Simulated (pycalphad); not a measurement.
Computed with pycalphad from the COST 507 light-alloy database (1999), at 1 atm. The database dates from 1999; later assessments differ in places, in temperatures and in the compounds included. Diffusion is slow at the low end, where real alloys seldom reach equilibrium.

Molar enthalpy of Cu-52.4Y (at.%) in equilibrium (SER reference):

| T (K) | H (kJ/mol) | phases |
|---|---|---|
| 2000 | 46.25 | liquid |
| 1920 | 43.24 | liquid |
| 1840 | 40.24 | liquid |
| 1760 | 37.24 | liquid |
| 1680 | 34.24 | liquid |
| 1600 | 31.25 | liquid |
| 1520 | 28.27 | liquid |
| 1440 | 25.30 | liquid |
| 1360 | 22.36 | liquid |
| 1280 | 19.45 | liquid |
| 1240 | 18.02 | liquid |
| 1200 | 10.05 | CUY + liquid |
| 1120 | 4.13 | CUY + liquid |
| 1040 | -0.41 | CUY + hcp |
| 1000 | -1.62 | CUY + hcp |
| 960 | -2.82 | CUY + hcp |
| 880 | -5.19 | CUY + hcp |
| 800 | -7.53 | CUY + hcp |
| 720 | -9.82 | CUY + hcp |
| 640 | -12.08 | CUY + hcp |
| 560 | -14.29 | CUY + hcp |

Cooling from 1240 K to 1040 K, across the freezing range, releases 18.4 kJ/mol, or 240 J/g. The slope is 36 J/(mol K) in the liquid and 30 J/(mol K) just below the solidus, where it includes any heat of precipitation. Liquidus 1215 K, solidus 1070 K. Changes were sought between steps of 40 K, so a narrower field can be missed.

Database names, with the compositions (at.%) that they take in these runs: CUY: Cu 50 Y 50.
